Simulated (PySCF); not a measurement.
Gas-phase reaction: C₃H₈O (1-propanol) ⇌ CO + 2 CH₄

Energies from PySCF (xtb for GFN2), thermal terms from the rigid-rotor harmonic-oscillator model, ideal gas at 1 bar. 'Table' is the NASA 1993 thermochemical table (part measured, part estimated). S°(298 K) at PBE0/def2-TZVP differs from the NASA 1993 table for C₃H₈O (1-propanol) (-22 J/mol/K); whether the harmonic model or the table's entry is off was not settled. † marks an energy on the PBE0/def2-TZVP geometry and frequencies; other levels use their own. CCSD(T) freezes the core. All species are closed-shell singlets. No R ln 2 is added for the mirror-image form of C₃H₈O (1-propanol). CCSD(T) isn't extrapolated to the basis-set limit. The harmonic model lacks anharmonicity and excited electronic states, which grow with temperature; levels with a mode under 35 cm⁻¹ are left out. Internal rotation in C₃H₈O (1-propanol) is treated as a harmonic vibration of one conformer, which makes the entropy rough. The table's entry may be an old estimate for C₃H₈O (1-propanol) (not checked at source).

log10 K (1 bar standard state):

```
T (K)  table  CCSD(T)/def2-SVP†  GFN2-xTB  HF/def2-TZVP†
-----  -----  -----------------  --------  -------------
600     13.4               16.4      -4.0           20.6
1000    13.2               15.3       3.1           17.9
1200    13.1               15.0       4.8           17.2
1600    12.9               14.5       6.8           16.1
2000    12.8               14.2       8.0           15.5
```
Ten kJ in ΔG° is worth 0.87 decades in K at 600 K and 0.26 at 2000 K.
